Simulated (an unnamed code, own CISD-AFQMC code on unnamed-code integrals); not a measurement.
ClFGe, SMILES `[F][Ge][Cl]` (excited triplet) (charge 0, multiplicity 3). This triplet is an excited state, 3.00 eV above the relaxed singlet at the level frozen-core CCSD(T)/cc-pVTZ // B3LYP-D3(BJ)/def2-TZVP (unnamed code).

Cartesian coordinates (Å):
```xyz
3

F     -1.5841    -0.3992     0.0000
Ge    -0.1911     0.6747     0.0000
Cl     1.7752    -0.2755     0.0000
```
Charge 0, spin multiplicity 3.

Frozen-core correlation energies in cc-pVDZ at a geometry from B3LYP-D3(BJ)/def2-TZVP, on an HF energy of -2634.27313 Ha (<S^2> = 2.01). Wave-function levels are from the unnamed code, the walk from an own CISD-AFQMC code on the unnamed code integrals (time step 0.005/Ha, trial state from CCSD amplitudes, largest double 0.04).

| level | correlation energy (mHa) |
|---|---|
| MP2 | -392.4 |
| CCSD | -411.5 |
| CCSD(T) | -421.2 |
| CCSDT(Q) | -423.1 |

What correlation energy does phaseless AFQMC give, and where does it lie among these levels?

-422.1 ± 0.4 mHa (one standard error). AFQMC minus each level: MP2 -29.6 mHa, CCSD -10.6 mHa, CCSD(T) -0.9 mHa, CCSDT(Q) +1.1 mHa.
